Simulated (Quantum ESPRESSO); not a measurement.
# TlSrF3 (cubic perovskite type): gap and tunnelling decay against the lattice constant, part 2 of 4

Wanted: energy, gap and decay constants of TlSrF3 (cubic perovskite type) over a range of lattice constants.

Quantum ESPRESSO 7.5; plane-wave DFT, PBE, GBRV ultrasoft pseudopotentials.

So far: The structure; Self-consistent run, a = 4.5 Å.

The structure was built from a prototype and need not be the compound's stable phase.

**3. Complex band structure, a = 4.5 Å**

Level of this step: complex band structure by pwcond; plane-wave DFT, PBE, GBRV ultrasoft pseudopotentials (Quantum ESPRESSO).

ikind = 0 solves one period of the crystal for all kz, real and complex, at each energy and k across. ewind and epsproj trim the two-dimensional plane-wave basis; nz1 sets the subslabs.

Input file a0.cbs.in:

```
&inputcond
  outdir = './out'
  prefixl = 'a0.scf'
  band_file = 'a0.cbs'
  ikind = 0
  ewind = 4.0
  epsproj = 1e-05
  nz1 = 7
  energy0 = 9.45
  denergy = -0.35
/
3
  0.00000000 0.00000000 1.00000000
  0.50000000 0.00000000 1.00000000
  0.50000000 0.50000000 1.00000000
31
```

Started as:

```sh
OMP_NUM_THREADS=1 mpirun -n 4 pwcond.x -in a0.cbs.in > a0.cbs.out
```

What it wrote:

```text
[banner, memory and clock lines left out]
Program PWCOND v.7.5 starts

          URL

     ./out/a0.scf.save/

     IMPORTANT: XC functional enforced from input :
     Exchange-correlation= PBE
                           (   1   4   3   4   0   0   0)
     Any further DFT definition will be discarded
     Please, verify this is what you really want

     Check: negative core charge=   -0.000007

     negative rho (up, down):  1.153E-01 0.000E+00
     Reading collected, re-writing distributed wavefunctions

===== INPUT FILE containing the left lead =====

     GEOMETRY:

     lattice parameter (alat)  =       8.5038  a.u.
     the volume                =     614.9420 (a.u.)^3
     the cross section         =      72.3141 (a.u.)^2
     l of the unit cell        =       1.0000 (alat)
     number of atoms/cell      =            5
     number of atomic types    =            3

     crystal axes: (cart. coord. in units of alat)
               a(1) = (  1.0000  0.0000  0.0000 )
               a(2) = (  0.0000  1.0000  0.0000 )
               a(3) = (  0.0000  0.0000  1.0000 )

   Cartesian axes

     site n.     atom                  positions (alat units)
          1        Tl     tau(  1)=(  0.0000  0.0000  1.0000  )
          2        F      tau(  2)=(  0.5000  0.5000  1.0000  )
          3        Sr     tau(  3)=(  0.5000  0.5000  0.5000  )
          4        F      tau(  4)=(  0.5000  0.0000  0.5000  )
          5        F      tau(  5)=(  0.0000  0.5000  0.5000  )

     nr1s                      =           36
     nr2s                      =           36
     nr3s                      =           36
     nr1sx                     =           36
     nr2sx                     =           36
     nr3sx                     =           36
     nr1                       =           40
     nr2                       =           40
     nr3                       =           40
     nr1x                      =           40
     nr2x                      =           40
     nr3x                      =           40

 _______________________________
  Radii of nonlocal spheres:

     type       ibeta     ang. mom.          radius (alat units)
       Tl         1         0                    0.2767
       Tl         2         0                    0.2767
       Tl         3         1                    0.2767
       Tl         4         1                    0.2767
       Tl         5         2                    0.2767
       Tl         6         2                    0.2767
       F          1         0                    0.1660
       F          2         0                    0.1660
       F          3         1                    0.1660
       F          4         1                    0.1660
       Sr         1         0                    0.2002
       Sr         2         0                    0.2002
       Sr         3         1                    0.2002
       Sr         4         1                    0.2002
       Sr         5         2                    0.2002
       Sr         6         2                    0.2002
----- General information -----

----- Complex band structure calculation -----

     nrx                       =           36
     nry                       =           36
     nz1                       =            7

     energy0               =         9.4E+00
     denergy               =        -3.5E-01
     nenergy               =         31
     ecut2d                =         4.0E+01
     ewind                 =         4.0E+00
     epsproj               =         1.0E-05

     number of k_|| points=    3
                       cryst. coord.
        k(    1) = (   0.0000000   0.0000000), wk =   0.3333333
        k(    2) = (   0.5000000   0.0000000), wk =   0.3333333
        k(    3) = (   0.5000000   0.5000000), wk =   0.3333333
----- Information about left lead -----

     nocros                   =           26
     noins                    =           34
     norb                     =           86
     norbf                    =           86
     nrz                      =           36

      iorb      type   ibeta   ang. mom.   m       position (alat)
        1        1       1        0        1   taunew(   1)=(  0.0000  0.0000  0.0000)
        2        1       2        0        1   taunew(   2)=(  0.0000  0.0000  0.0000)
        3        1       3        1        1   taunew(   3)=(  0.0000  0.0000  0.0000)
        4        1       3        1        2   taunew(   4)=(  0.0000  0.0000  0.0000)
        5        1       3        1        3   taunew(   5)=(  0.0000  0.0000  0.0000)
        6        1       4        1        1   taunew(   6)=(  0.0000  0.0000  0.0000)
        7        1       4        1        2   taunew(   7)=(  0.0000  0.0000  0.0000)
        8        1       4        1        3   taunew(   8)=(  0.0000  0.0000  0.0000)
        9        1       5        2        1   taunew(   9)=(  0.0000  0.0000  0.0000)
       10        1       5        2        2   taunew(  10)=(  0.0000  0.0000  0.0000)
       11        1       5        2        3   taunew(  11)=(  0.0000  0.0000  0.0000)
       12        1       5        2        4   taunew(  12)=(  0.0000  0.0000  0.0000)
       13        1       5        2        5   taunew(  13)=(  0.0000  0.0000  0.0000)
       14        1       6        2        1   taunew(  14)=(  0.0000  0.0000  0.0000)
       15        1       6        2        2   taunew(  15)=(  0.0000  0.0000  0.0000)
       16        1       6        2        3   taunew(  16)=(  0.0000  0.0000  0.0000)
       17        1       6        2        4   taunew(  17)=(  0.0000  0.0000  0.0000)
       18        1       6        2        5   taunew(  18)=(  0.0000  0.0000  0.0000)
       19        2       1        0        1   taunew(  19)=(  0.5000  0.5000  0.0000)
       20        2       2        0        1   taunew(  20)=(  0.5000  0.5000  0.0000)
       21        2       3        1        1   taunew(  21)=(  0.5000  0.5000  0.0000)
       22        2       3        1        2   taunew(  22)=(  0.5000  0.5000  0.0000)
       23        2       3        1        3   taunew(  23)=(  0.5000  0.5000  0.0000)
       24        2       4        1        1   taunew(  24)=(  0.5000  0.5000  0.0000)
       25        2       4        1        2   taunew(  25)=(  0.5000  0.5000  0.0000)
       26        2       4        1        3   taunew(  26)=(  0.5000  0.5000  0.0000)
       27        3       1        0        1   taunew(  27)=(  0.5000  0.5000  0.5000)
       28        3       2        0        1   taunew(  28)=(  0.5000  0.5000  0.5000)
       29        3       3        1        1   taunew(  29)=(  0.5000  0.5000  0.5000)
       30        3       3        1        2   taunew(  30)=(  0.5000  0.5000  0.5000)
       31        3       3        1        3   taunew(  31)=(  0.5000  0.5000  0.5000)
       32        3       4        1        1   taunew(  32)=(  0.5000  0.5000  0.5000)
       33        3       4        1        2   taunew(  33)=(  0.5000  0.5000  0.5000)
       34        3       4        1        3   taunew(  34)=(  0.5000  0.5000  0.5000)
       35        3       5        2        1   taunew(  35)=(  0.5000  0.5000  0.5000)
       36        3       5        2        2   taunew(  36)=(  0.5000  0.5000  0.5000)
       37        3       5        2        3   taunew(  37)=(  0.5000  0.5000  0.5000)
       38        3       5        2        4   taunew(  38)=(  0.5000  0.5000  0.5000)
       39        3       5        2        5   taunew(  39)=(  0.5000  0.5000  0.5000)
       40        3       6        2        1   taunew(  40)=(  0.5000  0.5000  0.5000)
       41        3       6        2        2   taunew(  41)=(  0.5000  0.5000  0.5000)
       42        3       6        2        3   taunew(  42)=(  0.5000  0.5000  0.5000)
       43        3       6        2        4   taunew(  43)=(  0.5000  0.5000  0.5000)
       44        3       6        2        5   taunew(  44)=(  0.5000  0.5000  0.5000)
       45        2       1        0        1   taunew(  45)=(  0.5000  0.0000  0.5000)
       46        2       2        0        1   taunew(  46)=(  0.5000  0.0000  0.5000)
       47        2       3        1        1   taunew(  47)=(  0.5000  0.0000  0.5000)
       48        2       3        1        2   taunew(  48)=(  0.5000  0.0000  0.5000)
       49        2       3        1        3   taunew(  49)=(  0.5000  0.0000  0.5000)
       50        2       4        1        1   taunew(  50)=(  0.5000  0.0000  0.5000)
       51        2       4        1        2   taunew(  51)=(  0.5000  0.0000  0.5000)
       52        2       4        1        3   taunew(  52)=(  0.5000  0.0000  0.5000)
       53        2       1        0        1   taunew(  53)=(  0.0000  0.5000  0.5000)
       54        2       2        0        1   taunew(  54)=(  0.0000  0.5000  0.5000)
       55        2       3        1        1   taunew(  55)=(  0.0000  0.5000  0.5000)
       56        2       3        1        2   taunew(  56)=(  0.0000  0.5000  0.5000)
       57        2       3        1        3   taunew(  57)=(  0.0000  0.5000  0.5000)
       58        2       4        1        1   taunew(  58)=(  0.0000  0.5000  0.5000)
       59        2       4        1        2   taunew(  59)=(  0.0000  0.5000  0.5000)
       60        2       4        1        3   taunew(  60)=(  0.0000  0.5000  0.5000)
       61        1       1        0        1   taunew(  61)=(  0.0000  0.0000  1.0000)
       62        1       2        0        1   taunew(  62)=(  0.0000  0.0000  1.0000)
       63        1       3        1        1   taunew(  63)=(  0.0000  0.0000  1.0000)
       64        1       3        1        2   taunew(  64)=(  0.0000  0.0000  1.0000)
       65        1       3        1        3   taunew(  65)=(  0.0000  0.0000  1.0000)
       66        1       4        1        1   taunew(  66)=(  0.0000  0.0000  1.0000)
       67        1       4        1        2   taunew(  67)=(  0.0000  0.0000  1.0000)
       68        1       4        1        3   taunew(  68)=(  0.0000  0.0000  1.0000)
       69        1       5        2        1   taunew(  69)=(  0.0000  0.0000  1.0000)
       70        1       5        2        2   taunew(  70)=(  0.0000  0.0000  1.0000)
       71        1       5        2        3   taunew(  71)=(  0.0000  0.0000  1.0000)
       72        1       5        2        4   taunew(  72)=(  0.0000  0.0000  1.0000)
       73        1       5        2        5   taunew(  73)=(  0.0000  0.0000  1.0000)
       74        1       6        2        1   taunew(  74)=(  0.0000  0.0000  1.0000)
       75        1       6        2        2   taunew(  75)=(  0.0000  0.0000  1.0000)
       76        1       6        2        3   taunew(  76)=(  0.0000  0.0000  1.0000)
       77        1       6        2        4   taunew(  77)=(  0.0000  0.0000  1.0000)
       78        1       6        2        5   taunew(  78)=(  0.0000  0.0000  1.0000)
       79        2       1        0        1   taunew(  79)=(  0.5000  0.5000  1.0000)
       80        2       2        0        1   taunew(  80)=(  0.5000  0.5000  1.0000)
       81        2       3        1        1   taunew(  81)=(  0.5000  0.5000  1.0000)
       82        2       3        1        2   taunew(  82)=(  0.5000  0.5000  1.0000)
       83        2       3        1        3   taunew(  83)=(  0.5000  0.5000  1.0000)
       84        2       4        1        1   taunew(  84)=(  0.5000  0.5000  1.0000)
       85        2       4        1        2   taunew(  85)=(  0.5000  0.5000  1.0000)
       86        2       4        1        3   taunew(  86)=(  0.5000  0.5000  1.0000)
 ngper, shell number =          233          34
 ngper, n2d =          233         162
---  E-Ef =    9.4500000  k =    0.0000000   0.0000000
---  ie =          1  ik =          1
 Nchannels of the left tip =            0
 Right moving states:
   k1(2pi/a)   k2(2pi/a)   E-Ef (eV)
 Left moving states:
   k1(2pi/a)   k2(2pi/a)   E-Ef (eV)

---  E-Ef =    9.1000000  k =    0.0000000   0.0000000
---  ie =          2  ik =          1
 Nchannels of the left tip =            0
 Right moving states:
   k1(2pi/a)   k2(2pi/a)   E-Ef (eV)
 Left moving states:
   k1(2pi/a)   k2(2pi/a)   E-Ef (eV)
[... further energies and points left out ...]
---  E-Ef =   -0.7000000  k =    0.5000000   0.5000000
---  ie =         30  ik =          3
 Nchannels of the left tip =            4
 Right moving states:
   k1(2pi/a)   k2(2pi/a)   E-Ef (eV)
  -0.1745247   0.0000000  -0.7000000
  -0.2111994  -0.0000000  -0.7000000
   0.3551859  -0.0000000  -0.7000000
   0.3554421  -0.0000000  -0.7000000
 Left moving states:
   k1(2pi/a)   k2(2pi/a)   E-Ef (eV)
   0.1745247   0.0000000  -0.7000000
   0.2111994  -0.0000000  -0.7000000
  -0.3551859  -0.0000000  -0.7000000
  -0.3554421  -0.0000000  -0.7000000

---  E-Ef =   -1.0500000  k =    0.5000000   0.5000000
---  ie =         31  ik =          3
 Nchannels of the left tip =            4
 Right moving states:
   k1(2pi/a)   k2(2pi/a)   E-Ef (eV)
   0.1063037  -0.0000000  -1.0500000
   0.1063898  -0.0000000  -1.0500000
  -0.2419354   0.0000000  -1.0500000
  -0.2929405  -0.0000000  -1.0500000
 Left moving states:
   k1(2pi/a)   k2(2pi/a)   E-Ef (eV)
  -0.1063037  -0.0000000  -1.0500000
  -0.1063898  -0.0000000  -1.0500000
   0.2419354   0.0000000  -1.0500000
   0.2929405  -0.0000000  -1.0500000

Note: The following floating-point exceptions are signalling: IEEE_UNDERFLOW_FLAG IEEE_DENORMAL
Note: The following floating-point exceptions are signalling: IEEE_UNDERFLOW_FLAG IEEE_DENORMAL
Note: The following floating-point exceptions are signalling: IEEE_UNDERFLOW_FLAG IEEE_DENORMAL
Note: The following floating-point exceptions are signalling: IEEE_UNDERFLOW_FLAG IEEE_DENORMAL
```

Run time: 87 s. Hardware: 4 MPI ranks of Intel Xeon 6975P-C (Granite Rapids), shared host; peak memory 0.36 GiB.

Read from the output:

| Item | Value |
| --- | --- |
| peak of the smallest κ at (1/2, 1/2) | 0.485 Å⁻¹ |

K across = (0, 0) in the cell's reciprocal vectors; values within 0.0025 1/Å of each other count once, columns are sorted by size at each energy, a dash where no further value was kept. Table of Im kz of the slowest decaying states by energy, zero at the highest filled level of the SCF mesh:

| energy (eV) | decay 1 (Å⁻¹) | decay 2 (Å⁻¹) | decay 3 (Å⁻¹) |
| --- | --- | --- | --- |
| -1.05 | 0.154 | 0.172 | 1.26 |
| -0.70 | 0.489 | 0.616 | 0.747 |
| -0.35 | 0.595 | 0.758 | 0.865 |
| 0.00 | 0.156 | 0.656 | 0.763 |
| 0.35 | 0.204 | 0.239 | 0.7 |
| 0.70 | 0.267 | 0.294 | 0.731 |
| 1.05 | 0.303 | 0.334 | 0.754 |
| 1.40 | 0.322 | 0.367 | 0.772 |
| 1.75 | 0.33 | 0.393 | 0.785 |
| 2.10 | 0.33 | 0.415 | 0.795 |
| 2.45 | 0.321 | 0.434 | 0.802 |
| 2.80 | 0.305 | 0.449 | 0.807 |
| 3.15 | 0.281 | 0.462 | 0.81 |
| 3.50 | 0.248 | 0.473 | 0.812 |
| 3.85 | 0.201 | 0.482 | 0.813 |
| 4.55 | 0.495 | 0.812 | 0.83 |
| 4.90 | 0.499 | 0.799 | 0.812 |
| 5.25 | 0.501 | 0.76 | 0.812 |
| 5.60 | 0.502 | 0.71 | 0.814 |
| 5.95 | 0.502 | 0.645 | 0.82 |
| 6.30 | 0.499 | 0.558 | 0.829 |
| 6.65 | 0.434 | 0.496 | 0.81 |
| 7.00 | 0.204 | 0.49 | 0.782 |
| 7.35 | 0.483 | 0.75 | 0.898 |
| 7.70 | 0.036 | 0.092 | 0.473 |
| 8.05 | 0.103 | 0.234 | 0.462 |
| 8.40 | 0.131 | 0.264 | 0.447 |
| 8.75 | 0.145 | 0.256 | 0.429 |
| 9.10 | 0.15 | 0.222 | 0.407 |
| 9.45 | 0.147 | 0.152 | 0.379 |

K across = (1/2, 0) in the cell's reciprocal vectors; values within 0.0025 1/Å of each other count once, columns are sorted by size at each energy, a dash where no further value was kept. The Im kz of the slowest decaying states by energy, zero at the highest filled level of the SCF mesh:

| energy (eV) | decay 1 (Å⁻¹) | decay 2 (Å⁻¹) | decay 3 (Å⁻¹) |
| --- | --- | --- | --- |
| -1.05 | 0.085 | 0.121 | 0.325 |
| -0.70 | 0.315 | 0.385 | 0.479 |
| 0.00 | 0.151 | 0.531 | 0.656 |
| 0.35 | 0.234 | 0.498 | 0.563 |
| 1.05 | 0.325 | 0.588 | 0.699 |
| 1.40 | 0.355 | 0.589 | 0.691 |
| 2.10 | 0.392 | 0.576 | 0.647 |
| 2.45 | 0.401 | 0.564 | 0.619 |
| 2.80 | 0.4 | 0.552 | 0.589 |
| 3.50 | 0.352 | 0.519 | 0.535 |
| 3.85 | 0.295 | 0.478 | 0.532 |
| 4.55 | 0.377 | 0.533 | 0.772 |
| 4.90 | 0.308 | 0.534 | 0.762 |
| 5.60 | 0.096 | 0.535 | 0.736 |
| 5.95 | 0.234 | 0.535 | 0.72 |
| 6.30 | 0.298 | 0.534 | 0.702 |
| 7.00 | 0.365 | 0.528 | 0.658 |
| 7.35 | 0.153 | 0.381 | 0.524 |
| 8.05 | 0.267 | 0.392 | 0.512 |
| 8.40 | 0.299 | 0.388 | 0.504 |
| 9.10 | 0.355 | 0.363 | 0.407 |
| 9.45 | 0.308 | 0.341 | 0.417 |

K across = (1/2, 1/2) in the cell's reciprocal vectors; values within 0.0025 1/Å of each other count once, columns are sorted by size at each energy, a dash where no further value was kept. The Im kz of the slowest decaying states by energy, zero at the highest filled level of the SCF mesh:

| energy (eV) | decay 1 (Å⁻¹) | decay 2 (Å⁻¹) | decay 3 (Å⁻¹) |
| --- | --- | --- | --- |
| -1.05 | 0.935 | 1.09 | 1.42 |
| -0.70 | 0.645 | 0.829 | 1.43 |
| -0.35 | 0.613 | 1.01 | 1.42 |
| 0.00 | 0.153 | 0.213 | 0.681 |
| 0.35 | 0.237 | 0.318 | 0.72 |
| 0.70 | 0.291 | 0.389 | 0.746 |
| 1.05 | 0.332 | 0.444 | 0.762 |
| 1.40 | 0.364 | 0.49 | 0.772 |
| 1.75 | 0.39 | 0.529 | 0.776 |
| 2.10 | 0.412 | 0.564 | 0.776 |
| 2.45 | 0.43 | 0.596 | 0.772 |
| 2.80 | 0.446 | 0.627 | 0.72 |
| 3.15 | 0.459 | 0.657 | 0.849 |
| 3.50 | 0.469 | 0.609 | 0.691 |
| 3.85 | 0.478 | 0.562 | 0.728 |
| 4.20 | 0.485 | 0.51 | 0.773 |
| 4.55 | 0.449 | 0.491 | 0.828 |
| 4.90 | 0.373 | 0.494 | 0.824 |
| 5.25 | 0.261 | 0.497 | 0.704 |
| 5.60 | 0.497 | 0.573 | 0.854 |
| 5.95 | 0.423 | 0.497 | 0.84 |
| 6.30 | 0.198 | 0.495 | 0.824 |
| 6.65 | 0.221 | 0.491 | 0.804 |
| 7.00 | 0.317 | 0.486 | 0.781 |
| 7.35 | 0.185 | 0.375 | 0.48 |
| 7.70 | 0.261 | 0.417 | 0.471 |
| 8.05 | 0.297 | 0.449 | 0.46 |
| 8.40 | 0.315 | 0.447 | 0.473 |
| 8.75 | 0.323 | 0.432 | 0.493 |
| 9.10 | 0.322 | 0.412 | 0.511 |
| 9.45 | 0.315 | 0.388 | 0.486 |

**4. SCF with pw.x, a = 4.644 Å**

Input file a1.scf.in:

```
&control
  prefix = 'a1.scf'
  outdir = './out'
  pseudo_dir = './pseudo'
  calculation = 'scf'
  tprnfor = .true.
/
&system
  ibrav = 0
  nat = 5
  ntyp = 3
  ecutwfc = 40
  ecutrho = 200
  occupations = 'fixed'
  nbnd = 26
/
&electrons
  conv_thr = 1e-09
  mixing_beta = 0.6
  electron_maxstep = 120
/
ATOMIC_SPECIES
  Tl  204.3800  tl_pbe_v1.2.uspp.F.UPF
  F   18.9984  f_pbe_v1.4.uspp.F.UPF
  Sr  87.6200  sr_pbe_v1.uspp.F.UPF
CELL_PARAMETERS angstrom
  4.64400000000000 0.00000000000000 0.00000000000000
  0.00000000000000 4.64400000000000 0.00000000000000
  0.00000000000000 0.00000000000000 4.64400000000000
ATOMIC_POSITIONS crystal
  Tl  0.000000000000 0.000000000000 0.000000000000
  F   0.500000000000 0.500000000000 0.000000000000
  Sr  0.500000000000 0.500000000000 0.500000000000
  F   0.500000000000 0.000000000000 0.500000000000
  F   0.000000000000 0.500000000000 0.500000000000
K_POINTS automatic
  6 6 6 0 0 0
```

Started as:

```sh
OMP_NUM_THREADS=1 mpirun -n 4 pw.x -nk 4 -in a1.scf.in > a1.scf.out
```

What it wrote:

```text
[banner, memory and clock lines left out]
Program PWSCF v.7.5 starts
[...]
Message from routine setup:
[...]
number of electrons       =        44.00
     number of Kohn-Sham states=           26
     kinetic-energy cutoff     =      40.0000  Ry
     charge density cutoff     =     200.0000  Ry
[...]
number of k points=    20
[...]
Dense  grid:    32423 G-vectors     FFT dimensions: (  40,  40,  40)
[...]
negative rho (up, down):  1.155E-01 0.000E+00
     Starting wfcs are   34 randomized atomic wfcs
[...]
negative rho (up, down):  1.167E-01 0.000E+00
[...]
estimated scf accuracy    <       0.97968248 Ry
[...]
negative rho (up, down):  1.174E-01 0.000E+00
[...]
estimated scf accuracy    <       0.74294254 Ry
[...]
negative rho (up, down):  1.181E-01 0.000E+00
[...]
estimated scf accuracy    <       0.01150098 Ry
[...]
negative rho (up, down):  1.176E-01 0.000E+00
[...]
estimated scf accuracy    <       0.00115435 Ry
[...]
negative rho (up, down):  1.173E-01 0.000E+00
[...]
estimated scf accuracy    <       0.00015632 Ry
[...]
negative rho (up, down):  1.174E-01 0.000E+00
[...]
estimated scf accuracy    <       0.00003049 Ry
[...]
negative rho (up, down):  1.173E-01 0.000E+00
[...]
estimated scf accuracy    <       0.00000037 Ry
[...]
negative rho (up, down):  1.173E-01 0.000E+00
[...]
estimated scf accuracy    <       0.00000022 Ry
[...]
negative rho (up, down):  1.173E-01 0.000E+00
[...]
estimated scf accuracy    <       0.00000005 Ry
[...]
negative rho (up, down):  1.173E-01 0.000E+00
[...]
estimated scf accuracy    <          1.4E-09 Ry
[...]
negative rho (up, down):  1.173E-01 0.000E+00
[...]
highest occupied, lowest unoccupied level (ev):     2.8952    7.3246
!    total energy              =    -361.56512707 Ry
     estimated scf accuracy    <          2.2E-11 Ry
[...]
one-electron contribution =    -122.52637732 Ry
     hartree contribution      =      88.25522661 Ry
     xc contribution           =    -108.69174129 Ry
     ewald contribution        =    -218.60223507 Ry
     convergence has been achieved in  11 iterations
     negative rho (up, down):  1.173E-01 0.000E+00
[...]
Total force =     0.000000     Total SCF correction =     0.000000
[...]
```

Elapsed: 5.4 s, on 4 MPI ranks; peak memory 0.41 GiB; 21 s of CPU time.

This step gave:

```
free energy                          : -4919.3442 eV
valence top, on the run's zero       : 2.895 eV
conduction bottom, on the run's zero : 7.325 eV
gap by band count                    : 4.429 eV
```

(Continued in part 3 of 4.)

[Logs are printed without paths, hosts, clocks, repeated set-up lines and the standing remarks that a program may print on its own settings, such as how far it seeks lower states.]

[Hosts, paths, dates, database ids (printed as entryN), source tags and the programs' standing remarks are cut or masked in the printed files.]

[Maps of the electrostatic potential energy from the unnamed code leave out the sawtooth potential of an applied field or a dipole correction, so their vacuum need not be flat; planar profiles and work functions include it.]
